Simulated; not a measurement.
Bond stretch in SO, triplet.

Level of theory: FIC MRCISD+Q on CASSCF(12,8)/cc-pVQZ, frozen core.

Q: Relative to R = 1.48 Å, what are the energies at R = 1.24, 1.44, 1.63, 2.46 Å?

A: 2.841 eV at 1.24 Å, 0.071 eV at 1.44 Å, 0.362 eV at 1.63 Å, 4.612 eV at 2.46 Å.
